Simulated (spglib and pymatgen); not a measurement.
```cif
data_C24La16
_chemical_formula_sum 'La16 C24'
_space_group_name_H-M_alt 'I-43d'
_space_group_IT_number 220
_space_group_name_Hall 'I -4bd 2c 3'
_cell_length_a 8.82634
_cell_length_b 8.82634
_cell_length_c 8.82634
_cell_angle_alpha 90.000
_cell_angle_beta 90.000
_cell_angle_gamma 90.000
loop_
_atom_site_label
_atom_site_type_symbol
_atom_site_symmetry_multiplicity
_atom_site_Wyckoff_symbol
_atom_site_fract_x
_atom_site_fract_y
_atom_site_fract_z
_atom_site_occupancy
La1 La 16 c 0.05219 0.05219 0.05219 1
C1 C 24 d 0.00000 0.25000 0.30013 1
```

Problem. How many optical modes are there at Γ, of which symmetry, and which show in IR and Raman spectra?

Solution. Point group -43m, 20 atoms in the primitive cell, 60 modes. Γ = 2A1 + 2A2 + 4E + 8T1 + 8T2. Acoustic: T2. IR active: 7T2. Raman active: 2A1 + 4E + 7T2. Silent: 2A2 + 8T1. (Labels as in phonopy's character tables, standard setting.)

Coordinates from mp-1184 of the Materials Project (computed, not measured). Analysis: spglib and pymatgen, 0.01 Å.
